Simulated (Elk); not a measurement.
Band structure of InAs (P1, 2 atoms in the cell).

```xyz
2
Lattice="0.0000 3.0536 3.0536 3.0536 0.0000 3.0536 3.0536 3.0536 0.0000" Properties=species:S:1:pos:R:3 pbc="T T T"
In     4.5910     4.5800     4.6029
As    -0.0107     0.0004    -0.0225
```

Level of theory: PBE, all-electron FP-LAPW, Elk's shipped species files, APW+lo basis with extra local orbitals (Elk).

Settings: xctype = 20; rgkmax = 7.5; stype = 0; swidth = 0.00367493 Ha; ngridk = 6 6 6; gmaxvr = 16 1/bohr; nxlo = 2; lorbcnd = true; lmaxi = 3; maxscl = 100.

The starting cell comes from a database of computed structures (which also holds hypothetical and non-ambient phases and stackings), without a prior relaxation at this level. Its atoms were displaced at random from the sites of space group no. 216. Values depend on the basis (sphere radii, cutoffs, local orbitals), which need not be converged. The run gives no clean gap (levels at the Fermi energy touch, overlap or are partly filled at this smearing), which alone does not show that the compound is a metal.

Levels in eV from the Fermi level, bands 14 to 21:
| point | 14 | 15 | 16 | 17 | 18 | 19 | 20 | 21 |
|---|---|---|---|---|---|---|---|---|
| Γ | -11.73 | -0.42 | -0.15 | -0.05 | 0.04 | 3.75 | 3.81 | 3.89 |
| X | -9.84 | -5.78 | -2.28 | -2.27 | 1.55 | 2.01 | 8.96 | 8.99 |
| W | -9.80 | -5.65 | -2.90 | -2.77 | 4.02 | 4.24 | 4.85 | 6.04 |
| K | -9.85 | -5.69 | -3.23 | -1.87 | 2.17 | 4.11 | 7.11 | 7.15 |
| L | -10.32 | -5.79 | -1.06 | -0.93 | 0.91 | 4.53 | 4.74 | 6.83 |
| U | -9.86 | -5.65 | -3.18 | -1.92 | 2.07 | 4.15 | 7.13 | 7.24 |

No band crosses the Fermi level by more than 0.03 eV along this path.
